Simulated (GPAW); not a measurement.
**2H-HfCl2 monolayer in an electric field**

Wanted: the out-of-plane polarisability of 2H-HfCl2 monolayer.

Program: GPAW 26.7.0. Level of theory: GPAW, PAW setups; layer in a repeated cell with vacuum, relaxation of atoms and in-plane cell, in the first sound run; inputs show where later runs differ. Results are calculated unless marked as measured.

## Step 1: Starting point

The cell holds 3 atoms: 2 Cl and 1 Hf. Its edges and angles: a = 3.561 Å, b = 3.561 Å, c = 19.509 Å, α = 90.0°, β = 90.0°, γ = 120.0°. Vacuum lies along c.

As a file:

```cif
data_structure
_symmetry_space_group_name_H-M 'P 1'
_symmetry_Int_Tables_number 1
_cell_length_a 3.5607
_cell_length_b 3.5607
_cell_length_c 19.5085
_cell_angle_alpha 90.000
_cell_angle_beta 90.000
_cell_angle_gamma 120.000
_cell_volume 214.20
loop_
_atom_site_label
_atom_site_type_symbol
_atom_site_fract_x
_atom_site_fract_y
_atom_site_fract_z
_atom_site_occupancy
Cl1 Cl 0.33333 0.66667 0.41008 1
Hf2 Hf 0.00000 0.00000 0.50000 1
Cl3 Cl 0.33333 0.66667 0.58992 1
```

## Step 2: Relaxing the atoms

The atoms are relaxed first, since the surface dipole, and with it the work function, follows the positions of the outer layers.

Contents of run.py:

```python
import json
import numpy as np
from ase import Atoms
from ase.filters import FrechetCellFilter
from ase.optimize import BFGS
from gpaw import GPAW, PW

slab = Atoms(
    ['Cl', 'Hf', 'Cl'],
    positions=[
        [-0.00000, 2.05577, 8.00000],
        [0.00000, 0.00000, 9.75423],
        [-0.00000, 2.05577, 11.50845]],
    cell=[[3.5607, 0.0, 0.0], [-1.78035, 3.08366, 0.0], [0.0, 0.0, 19.5085]],
    pbc=[True, True, True])

slab.calc = GPAW(mode=PW(600), xc='PBE', kpts={'size': (9, 9, 1), 'gamma': True},
                 occupations={'name': 'fermi-dirac', 'width': 0.05}, nbands='160%',
                 convergence={'density': 1e-05}, maxiter=200,
                 symmetry={'tolerance': 1e-3}, txt='slab.txt')
result = {}
# The in-plane cell is free; stress needs a cell that repeats along all three vectors
path = []
opt = BFGS(FrechetCellFilter(slab, mask=[1, 1, 0, 0, 0, 1]), maxstep=0.2)
opt.attach(lambda: path.append((slab.get_potential_energy(), slab.positions.tolist(), slab.get_forces().tolist())))
result['relaxed'] = bool(opt.run(fmax=0.02, steps=45))
result['path'] = path
result['cell'] = slab.cell.tolist()
print('in-plane lattice', slab.cell.cellpar().round(4)[[0, 1, 5]])
energy = slab.get_potential_energy()
fermi = slab.calc.get_fermi_level()
v = slab.calc.get_electrostatic_potential().mean((0, 1)) - fermi
n = slab.calc.get_pseudo_density().mean((0, 1))
L = slab.cell[2, 2]
z = np.arange(len(v)) * L / len(v)
low, high = slab.positions[:, 2].min(), slab.positions[:, 2].max()
below, above = np.interp([low - 5.8, high + 5.8], z, v)
slopes = [np.interp(x, z, np.gradient(v, z)) for x in (low - 5.8, high + 5.8)]
eps = np.array([[slab.calc.get_eigenvalues(k, s) for k in range(len(slab.calc.get_ibz_k_points()))]
                for s in range(slab.calc.get_number_of_spins())]) - fermi
top, bottom = eps[eps < 0].max(), eps[eps > 0].min()
dipole = slab.get_dipole_moment()[2]
print(f'energy {energy:.4f} eV, Fermi level {fermi:.4f} eV, dipole {dipole:.5f} e A')
print(f'potential 5.8 A off the faces, from the Fermi level: lower {below:.4f} eV, upper {above:.4f} eV')
print(f'slope of the potential there: lower {slopes[0]:.5f}, upper {slopes[1]:.5f} eV/A')
print(f'nearest levels on the mesh: {top:.4f} and {bottom:.4f} eV')
print('magnetic moment', round(slab.get_magnetic_moment(), 3))
result.update(energy=energy, fermi=fermi, dipole=dipole, below=below, above=above, slopes=slopes, edges=[top, bottom],
              z=z.tolist(), v=v.tolist(), n=n.tolist(), positions=slab.positions.tolist(),
              forces=slab.get_forces(apply_constraint=False).tolist(), moments=slab.get_magnetic_moments().tolist())
json.dump(result, open('result.json', 'w'))
```

Command:

```console
$ OMP_NUM_THREADS=1 OPENBLAS_NUM_THREADS=1 python run.py
```

What it wrote:

```text
Step          Energy          fmax
BFGS:    0      -15.385673        1.544245
BFGS:    1      -15.463991        1.368151
BFGS:    2      -15.670506        0.531926
BFGS:    3      -15.688398        0.189694
BFGS:    4      -15.690459        0.204588
BFGS:    5      -15.697831        0.173566
BFGS:    6      -15.700496        0.086957
BFGS:    7      -15.701394        0.019110
in-plane lattice [  3.3459   3.3459 120.    ]
energy -15.7014 eV, Fermi level 0.5684 eV, dipole -0.00058 e A
potential 5.8 A off the faces, from the Fermi level: lower 3.2560 eV, upper 3.2582 eV
slope of the potential there: lower -0.00050, upper -0.00049 eV/A
nearest levels on the mesh: -0.4693 and 0.5282 eV
magnetic moment 0.0
```

Wall time 3.6 min (1 thread of Intel Xeon Platinum 8259CL at 2.50GHz (Skylake/Cascade Lake), shared host); peak memory 0.3 GiB.

Numbers from this step:

```
dipole along the normal                    : -5.80e-4 e·Å
levels nearest the Fermi level on the mesh : -0.4693, 0.5282 eV from the Fermi level
```

The electrostatic potential energy of an electron (without an applied field's), less the Fermi level, planar mean by z:

```csv
z (Å),"electrostatic potential energy of an electron (without an applied field's), less the Fermi level, planar mean (eV)"
0,3.26
1,3.26
2,3.26
3,3.26
4,3.25
5,3.25
6,3.20
7,1.81
8,-18.6
9,-7.24
10,-18.6
11,-7.90
12,-4.58
13,2.99
14,3.25
15,3.26
16,3.26
17,3.26
18,3.26
19,3.26
```

The pseudo valence density, planar mean oscillates, so the rows of the table below give means over windows of 0.5 Å about each position, cut where the curve ends. Its maxima inside the range that stand out by 2 % of the span (Å: e/Å³): 8.36: 0.524, 9.75: 1.11, 11.15: 0.524. Its minima: 8.88: 0.343, 10.63: 0.343.

The pseudo valence density, planar mean by z; means over each step:

```csv
z (Å),"pseudo valence density, planar mean (e/Å³)"
4.5,3.3e-5
5.0,1.4e-4
5.5,6.6e-4
6.0,0.00351
6.5,0.0198
7.0,0.107
7.5,0.356
8.0,0.480
8.5,0.464
9.0,0.397
9.5,0.845
10.0,0.853
10.5,0.401
11.0,0.461
11.5,0.481
12.0,0.361
12.5,0.110
13.0,0.0203
13.5,0.00358
14.0,6.9e-4
14.5,1.5e-4
15.0,3.4e-5
```

The relaxation lowered the energy of the cell by 0.316 eV (energies extrapolated to zero smearing; the optimiser's log prints free energies). The largest force left on a free atom is 0.013 eV/Å.

## Step 3: Plane waves, PBE

With the geometry fixed, the planar mean of the potential gives the vacuum level on each side.

This step: GPAW, PAW setups; slab in vacuum (GPAW 26.7.0).

The cell differs from the one that the last finished run ended in (c 19.509 → 19.461 Å).

Edit run.py of step 2 so:

```diff
@@ -3,4 +3,2 @@
 from ase import Atoms
-from ase.filters import FrechetCellFilter
-from ase.optimize import BFGS
 from gpaw import GPAW, PW
@@ -10,21 +8,14 @@
     positions=[
-        [-0.00000, 2.05577, 8.00000],
-        [0.00000, 0.00000, 9.75423],
-        [-0.00000, 2.05577, 11.50845]],
-    cell=[[3.5607, 0.0, 0.0], [-1.78035, 3.08366, 0.0], [0.0, 0.0, 19.5085]],
-    pbc=[True, True, True])
+        [-0.00000, 1.93173, 8.00000],
+        [0.00000, 0.00000, 9.73068],
+        [-0.00000, 1.93173, 11.46136]],
+    cell=[[3.34586, 0.0, 0.0], [-1.67293, 2.8976, 0.0], [0.0, 0.0, 19.4614]],
+    pbc=[True, True, False])
 
-slab.calc = GPAW(mode=PW(600), xc='PBE', kpts={'size': (9, 9, 1), 'gamma': True},
+slab.calc = GPAW(mode=PW(400), xc='PBE', kpts={'size': (9, 9, 1), 'gamma': True},
                  occupations={'name': 'fermi-dirac', 'width': 0.05}, nbands='160%',
                  convergence={'density': 1e-05}, maxiter=200,
+                 poissonsolver={'dipolelayer': 'xy'},
                  symmetry={'tolerance': 1e-3}, txt='slab.txt')
 result = {}
-# The in-plane cell is free; stress needs a cell that repeats along all three vectors
-path = []
-opt = BFGS(FrechetCellFilter(slab, mask=[1, 1, 0, 0, 0, 1]), maxstep=0.2)
-opt.attach(lambda: path.append((slab.get_potential_energy(), slab.positions.tolist(), slab.get_forces().tolist())))
-result['relaxed'] = bool(opt.run(fmax=0.02, steps=45))
-result['path'] = path
-result['cell'] = slab.cell.tolist()
-print('in-plane lattice', slab.cell.cellpar().round(4)[[0, 1, 5]])
 energy = slab.get_potential_energy()
```

What it wrote:

```text
energy -15.6405 eV, Fermi level 0.5779 eV, dipole -0.00050 e A
potential 5.8 A off the faces, from the Fermi level: lower 3.2530 eV, upper 3.2613 eV
slope of the potential there: lower -0.00001, upper 0.00001 eV/A
nearest levels on the mesh: -0.4695 and 0.5284 eV
magnetic moment 0.0
```

Run time: 18 s. Hardware: 1 thread; peak memory 0.18 GiB.

This step gave:

- dipole along the normal: -5.03e-4 e·Å
- levels nearest the Fermi level on the mesh: -0.4695, 0.5284 eV from the Fermi level
- upper work function: 3.261 eV
- lower work function: 3.253 eV
- upper ionisation energy: 3.731 eV

Electrostatic potential energy of an electron (without an applied field's), less the Fermi level, planar mean against z:

```csv
z (Å),"electrostatic potential energy of an electron (without an applied field's), less the Fermi level, planar mean (eV)"
0.0,3.26
0.5,3.25
1.0,3.25
1.5,3.25
2.0,3.25
2.5,3.25
3.0,3.25
3.5,3.25
4.0,3.25
4.5,3.25
5.0,3.25
5.5,3.24
6.0,3.20
6.5,2.96
7.0,1.69
7.5,-5.02
8.0,-18.8
8.5,-7.67
9.0,-7.59
9.5,-18.9
10.0,-18.0
10.5,-7.02
11.0,-8.39
11.5,-18.3
12.0,-3.99
12.5,1.88
13.0,3.01
13.5,3.21
14.0,3.25
14.5,3.26
15.0,3.26
15.5,3.26
16.0,3.26
16.5,3.26
17.0,3.26
17.5,3.26
18.0,3.26
18.5,3.26
19.0,3.26
```

The pseudo valence density, planar mean oscillates, so the rows of the table below give means over windows of 1 Å about each position, cut where the curve ends. Its maxima inside the range that stand out by 2 % of the span (Å: e/Å³): 8.2: 0.519, 9.7: 1.11, 11.2: 0.519. Its minima: 8.9: 0.343, 10.6: 0.343.

The pseudo valence density, planar mean by z; means over each step:

```csv
z (Å),"pseudo valence density, planar mean (e/Å³)"
4,1.1e-5
5,2.1e-4
6,0.00536
7,0.143
8,0.471
9,0.491
10,0.771
11,0.447
12,0.326
13,0.0270
14,9.2e-4
15,4.0e-5
```

The layer is gapped, so the Fermi level lies somewhere inside the gap, set by smearing and numerics, and these work functions are no property of the material; the band edges below the vacuum level are. The potential is flat to 1.1e-5 eV/Å where it is read, so the vacuum is wide enough.

## Step 4: Field on

A uniform field along the normal polarises the slab; the atoms stay fixed, so this is the electronic response alone.

Edit run.py of step 3 so:

```diff
@@ -4,2 +4,3 @@
 from gpaw import GPAW, PW
+from gpaw.external import ConstantElectricField
 
@@ -18,2 +19,3 @@
                  poissonsolver={'dipolelayer': 'xy'},
+                 external=ConstantElectricField(-0.2, [0, 0, 1]),
                  symmetry={'tolerance': 1e-3}, txt='slab.txt')
```

What it wrote:

```text
energy -15.6458 eV, Fermi level 0.5751 eV, dipole -0.05239 e A
potential 5.8 A off the faces, from the Fermi level: lower 2.7720 eV, upper 3.7498 eV
slope of the potential there: lower -0.00001, upper 0.00002 eV/A
nearest levels on the mesh: -0.4686 and 0.5275 eV
magnetic moment 0.0
```

The job ended after 50 s (1 thread; peak memory 0.25 GiB).

Numbers from this step:

| Property | Result |
| --- | --- |
| dipole along the normal | -0.05239 e·Å |
| levels nearest the Fermi level on the mesh | -0.4686, 0.5275 eV from the Fermi level |
| potential below the slab, the applied field's own ramp left out | 2.772 eV from the Fermi level |
| potential above the slab, the applied field's own ramp left out | 3.750 eV from the Fermi level |

Electrostatic potential energy of an electron (without an applied field's), less the Fermi level, planar mean against z:

```csv
z (Å),"electrostatic potential energy of an electron (without an applied field's), less the Fermi level, planar mean (eV)"
0.0,3.26
0.5,2.77
1.0,2.77
1.5,2.77
2.0,2.77
2.5,2.77
3.0,2.77
3.5,2.77
4.0,2.77
4.5,2.77
5.0,2.77
5.5,2.76
6.0,2.72
6.5,2.50
7.0,1.25
7.5,-5.40
8.0,-19.1
8.5,-7.88
9.0,-7.71
9.5,-19.0
10.0,-18.0
10.5,-6.89
11.0,-8.17
11.5,-18.0
12.0,-3.60
12.5,2.33
13.0,3.48
13.5,3.69
14.0,3.74
14.5,3.75
15.0,3.75
15.5,3.75
16.0,3.75
16.5,3.75
17.0,3.75
17.5,3.75
18.0,3.75
18.5,3.75
19.0,3.75
```

Force by atom:

```csv
atom,x (eV/Å),y (eV/Å),z (eV/Å),size
Cl1,0.0000,0.0000,0.0125,0.0125
Hf2,0.0000,0.0000,-0.0521,0.0521
Cl3,0.0000,0.0000,0.0397,0.0397
```

The dipole is now -0.0524 e Å, against -5.0e-4 in the run without a field.

## Step 5: In a field

Edit run.py of step 4 so:

```diff
@@ -19,3 +19,3 @@
                  poissonsolver={'dipolelayer': 'xy'},
-                 external=ConstantElectricField(-0.2, [0, 0, 1]),
+                 external=ConstantElectricField(-0.1, [0, 0, 1]),
                  symmetry={'tolerance': 1e-3}, txt='slab.txt')
```

What it wrote:

```text
energy -15.6418 eV, Fermi level 0.5772 eV, dipole -0.02619 e A
potential 5.8 A off the faces, from the Fermi level: lower 3.0137 eV, upper 3.5024 eV
slope of the potential there: lower -0.00001, upper 0.00002 eV/A
nearest levels on the mesh: -0.4693 and 0.5282 eV
magnetic moment 0.0
```

Elapsed: 47 s, on 1 thread; peak memory 0.25 GiB.

This step gave:

```
dipole along the normal                                         : -0.02619 e·Å
levels nearest the Fermi level on the mesh                      : -0.4693, 0.5282 eV from the Fermi level
potential below the slab, the applied field's own ramp left out : 3.014 eV from the Fermi level
potential above the slab, the applied field's own ramp left out : 3.502 eV from the Fermi level
```

The electrostatic potential energy of an electron (without an applied field's), less the Fermi level, planar mean by z:

```csv
z (Å),"electrostatic potential energy of an electron (without an applied field's), less the Fermi level, planar mean (eV)"
0.0,3.26
0.5,3.01
1.0,3.01
1.5,3.01
2.0,3.01
2.5,3.01
3.0,3.01
3.5,3.01
4.0,3.01
4.5,3.01
5.0,3.01
5.5,3.00
6.0,2.96
6.5,2.73
7.0,1.47
7.5,-5.21
8.0,-18.9
8.5,-7.78
9.0,-7.65
9.5,-18.9
10.0,-18.0
10.5,-6.96
11.0,-8.28
11.5,-18.1
12.0,-3.80
12.5,2.10
13.0,3.24
13.5,3.45
14.0,3.49
14.5,3.50
15.0,3.50
15.5,3.50
16.0,3.50
16.5,3.50
17.0,3.50
17.5,3.50
18.0,3.50
18.5,3.50
19.0,3.50
```

The dipole is now -0.0262 e Å, against -5.0e-4 in the run without a field.

## Step 6: In a field

Edit run.py of step 5 so:

```diff
@@ -19,3 +19,3 @@
                  poissonsolver={'dipolelayer': 'xy'},
-                 external=ConstantElectricField(-0.1, [0, 0, 1]),
+                 external=ConstantElectricField(-0.05, [0, 0, 1]),
                  symmetry={'tolerance': 1e-3}, txt='slab.txt')
```

What it wrote:

```text
energy -15.6408 eV, Fermi level 0.5778 eV, dipole -0.01309 e A
potential 5.8 A off the faces, from the Fermi level: lower 3.1352 eV, upper 3.3795 eV
slope of the potential there: lower -0.00001, upper 0.00001 eV/A
nearest levels on the mesh: -0.4694 and 0.5283 eV
magnetic moment 0.0
```

Run time: 48 s. Hardware: 1 thread; peak memory 0.25 GiB.

## Step 7: In a field

Edit run.py of step 6 so:

```diff
@@ -19,3 +19,3 @@
                  poissonsolver={'dipolelayer': 'xy'},
-                 external=ConstantElectricField(-0.05, [0, 0, 1]),
+                 external=ConstantElectricField(0.05, [0, 0, 1]),
                  symmetry={'tolerance': 1e-3}, txt='slab.txt')
```

What it wrote:

```text
energy -15.6408 eV, Fermi level 0.5778 eV, dipole 0.01309 e A
potential 5.8 A off the faces, from the Fermi level: lower 3.3795 eV, upper 3.1352 eV
slope of the potential there: lower -0.00001, upper 0.00001 eV/A
nearest levels on the mesh: -0.4694 and 0.5283 eV
magnetic moment 0.0
```

Run time: 48 s. Hardware: 1 thread; peak memory 0.25 GiB.

## Step 8: Field on

Edit run.py of step 7 so:

```diff
@@ -19,3 +19,3 @@
                  poissonsolver={'dipolelayer': 'xy'},
-                 external=ConstantElectricField(0.05, [0, 0, 1]),
+                 external=ConstantElectricField(0.1, [0, 0, 1]),
                  symmetry={'tolerance': 1e-3}, txt='slab.txt')
```

What it wrote:

```text
energy -15.6418 eV, Fermi level 0.5772 eV, dipole 0.02619 e A
potential 5.8 A off the faces, from the Fermi level: lower 3.5024 eV, upper 3.0137 eV
slope of the potential there: lower -0.00002, upper 0.00001 eV/A
nearest levels on the mesh: -0.4693 and 0.5282 eV
magnetic moment 0.0
```

The job ended after 47 s (1 thread; peak memory 0.25 GiB).

Electrostatic potential energy of an electron (without an applied field's), less the Fermi level, planar mean against z:

```csv
z (Å),"electrostatic potential energy of an electron (without an applied field's), less the Fermi level, planar mean (eV)"
0.0,3.26
0.5,3.50
1.0,3.50
1.5,3.50
2.0,3.50
2.5,3.50
3.0,3.50
3.5,3.50
4.0,3.50
4.5,3.50
5.0,3.50
5.5,3.49
6.0,3.44
6.5,3.20
7.0,1.91
7.5,-4.82
8.0,-18.6
8.5,-7.56
9.0,-7.53
9.5,-18.9
10.0,-18.1
10.5,-7.09
11.0,-8.50
11.5,-18.4
12.0,-4.19
12.5,1.66
13.0,2.77
13.5,2.97
14.0,3.00
14.5,3.01
15.0,3.01
15.5,3.01
16.0,3.01
16.5,3.01
17.0,3.01
17.5,3.01
18.0,3.01
18.5,3.01
19.0,3.01
```

The dipole is now 0.0262 e Å, against -5.0e-4 in the run without a field.

(Part 1 of 2 ends here.)

[Logs are printed without paths, hosts, clocks, repeated set-up lines and the standing remarks that a program may print on its own settings, such as how far it seeks lower states.]

[Hosts, paths, dates, database ids (printed as entryN), source tags and the programs' standing remarks are cut or masked in the printed files.]
